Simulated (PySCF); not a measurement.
Gas-phase reaction: 2 CH3OH → C2H5OH + 2 H + O

Method: PySCF energies plus ideal-gas RRHO corrections (1 bar). The comparison is the NASA 1993 polynomial table, which mixes measured and estimated data. S°(298 K) at PBE0/def2-TZVP differs from the NASA 1993 table for C2H5OH (-11 J/mol/K); whether the harmonic model or the table's entry is off was not settled. † marks an energy on the PBE0/def2-TZVP geometry and frequencies; other levels use their own. 6-31G* has spherical d functions here. Open shells (unrestricted): H (multiplicity 2), O (multiplicity 3, electronic degeneracy 9); the rest are closed-shell singlets. Spin-orbit splitting is ignored; it lowers the true energy and changes the entropy of O. B3LYP is the form with VWN-RPA correlation. For this reaction the table lies outside the span of B3LYP, CCSD(T), M06-2X, MP2, PBE0, r2SCAN, ωB97M-V, ωB97X-V in their largest bases here; which side is off was not settled. No R ln 2 is added for the mirror-image form of C2H5OH. The harmonic model lacks anharmonicity and excited electronic states, which grow with temperature; levels with a mode under 35 cm⁻¹ are left out. Internal rotation in CH3OH, C2H5OH is treated as a harmonic vibration of one conformer, which makes the entropy rough.

ΔH° and ΔS° at 298 K: table 852 kJ, 191 J/K; B3LYP/6-31G* 825 kJ, 185 J/K; B3LYP/def2-TZVP† 846 kJ, 184 J/K; HF/def2-TZVP† 538 kJ, 184 J/K; M06-2X/def2-TZVP† 845 kJ, 184 J/K; PBE/def2-TZVP† 855 kJ, 184 J/K.

Q: With the heat capacities included, give log10 K at 1000, 1200, 1800, 2000, 2500 K for each.

A: 
```tsv
T (K)	table	B3LYP/6-31G*	B3LYP/def2-TZVP†	HF/def2-TZVP†	M06-2X/def2-TZVP†	PBE/def2-TZVP†
1000	-33.5	-32.5	-33.7	-17.6	-33.6	-34.1
1200	-25.8	-25.1	-26.1	-12.7	-26.0	-26.5
1800	-13.0	-12.7	-13.4	-4.4	-13.3	-13.6
2000	-10.4	-10.2	-10.8	-2.8	-10.8	-11.0
2500	-5.7	-5.7	-6.2	0.3	-6.1	-6.3
```
Ten kJ in ΔG° is worth 0.52 decades in K at 1000 K and 0.21 at 2500 K. Holding ΔH° and ΔS° at their 298 K values would give -7.8 (table), -7.6 (B3LYP/6-31G*), -8.1 (B3LYP/def2-TZVP†) at 2500 K.
